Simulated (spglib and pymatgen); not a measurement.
A powder of Ba5Dy8Zn4O21 is tetragonal.

Simulated powder pattern, Ag Kα, λ = 0.560885 Å (kinematic, ideal powder, no thermal factors, no anomalous dispersion; the 18 strongest lines at most, above 1 %, up to 2θ = 30°):

| 2θ (°) | I/Imax (%) |
|---|---|
| 10.04 | 44 |
| 10.35 | 15 |
| 11.06 | 100 |
| 11.18 | 42 |
| 12.86 | 35 |
| 13.51 | 14 |
| 14.90 | 10 |
| 15.26 | 19 |
| 16.29 | 21 |
| 16.40 | 10 |
| 16.73 | 12 |
| 17.57 | 13 |
| 19.36 | 23 |
| 19.55 | 9.3 |
| 19.89 | 13 |
| 20.45 | 9.8 |
| 20.63 | 9.4 |
| 22.17 | 9.2 |

**Question.** Index the lines and give the lattice centring and cell parameters.

**Answer.** Centring I, a = 13.9034 Å, b = 13.9034 Å, c = 5.7581 Å, α = 90.00°, β = 90.00°, γ = 90.00°. Lines: 10.04° (321)+(231), 10.35° (420)+(240), 11.06° (141)+(411), 11.18° (002), 12.86° (341)+(501), 13.51° (530)+(350), 14.90° (332), 15.26° (422)+(242), 16.29° (512)+(152), 16.40° (170)+(710), 16.73° (460)+(640), 17.57° (532)+(352), 19.36° (143)+(413), 19.55° (471)+(181), 19.89° (172)+(712), 20.45° (343)+(503), 20.63° (831)+(381), 22.17° (291)+(671). The structure behind the pattern has space group I4/m (No. 87); the lines alone need not fix it.

Coordinates from mp-18296 of the Materials Project (computed, not measured). Worked out with spglib and pymatgen to 0.01 Å.
